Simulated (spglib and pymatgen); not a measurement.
Total pair distribution g(r) of the ideal crystal, all pairs weighted alike, broadened by a Gaussian of σ = 0.08 Å:

| r (Å) | g(r) |
|---|---|
| 0.6 | 0.00 |
| 0.7 | 0.01 |
| 0.8 | 0.23 |
| 0.9 | 1.43 |
| 1.0 | 1.89 |
| 1.1 | 0.54 |
| 1.2 | 0.03 |
| 1.3 | 0.00 |
| 1.4 | 0.03 |
| 1.5 | 0.26 |
| 1.6 | 0.85 |
| 1.7 | 1.43 |
| 1.8 | 1.01 |
| 1.9 | 1.52 |
| 2.0 | 1.91 |
| 2.1 | 0.80 |
| 2.2 | 0.33 |
| 2.3 | 0.22 |
| 2.4 | 0.30 |
| 2.5 | 0.31 |
| 2.6 | 0.25 |
| 2.7 | 0.50 |
| 2.8 | 0.89 |
| 2.9 | 0.70 |
| 3.0 | 0.75 |
| 3.1 | 1.41 |
| 3.2 | 1.87 |
| 3.3 | 1.48 |
| 3.4 | 1.39 |
| 3.5 | 1.23 |
| 3.6 | 1.16 |
| 3.7 | 1.20 |
| 3.8 | 1.13 |
| 3.9 | 1.03 |
| 4.0 | 0.86 |
| 4.1 | 0.81 |
| 4.2 | 0.97 |
| 4.3 | 1.15 |
| 4.4 | 1.24 |
| 4.5 | 0.92 |
| 4.6 | 0.87 |
| 4.7 | 1.03 |
| 4.8 | 0.87 |
| 4.9 | 0.75 |
| 5.0 | 0.96 |
| 5.1 | 1.23 |
| 5.2 | 1.32 |
| 5.3 | 0.95 |
| 5.4 | 0.79 |
| 5.5 | 0.89 |
| 5.6 | 0.97 |
| 5.7 | 1.05 |
| 5.8 | 0.91 |
| 5.9 | 0.88 |
| 6.0 | 0.87 |

Problem. Pick the candidate that matches the pair distribution.
A) ZnFe2As2H2O10, P2₁/c (No. 14), a = 6.7520 Å, b = 7.8113 Å, c = 9.9544 Å, α = γ = 90.00°, β = 131.32°
B) LiZnAsH2O5, Pna2₁ (No. 33), a = 11.0862 Å, b = 8.4660 Å, c = 5.2155 Å, α = β = γ = 90.00°
C) CaZnAsHO5, P2₁2₁2₁ (No. 19), a = 5.9338 Å, b = 7.4890 Å, c = 9.0465 Å, α = β = γ = 90.00°

Solution. B, LiZnAsH2O5, Pna2₁ (No. 33), a = 11.0862 Å, b = 8.4660 Å, c = 5.2155 Å, α = β = γ = 90.00°

Other candidates: CaZnAsHO5, DFT-relaxed, Materials Project mp-24018; ZnFe2As2H2O10, DFT-relaxed, Materials Project mp-766713.

The structure is the DFT-relaxed one (GGA, GGA+U or r2SCAN) of Materials Project entry mp-774651. Worked out with spglib and pymatgen to 0.01 Å.
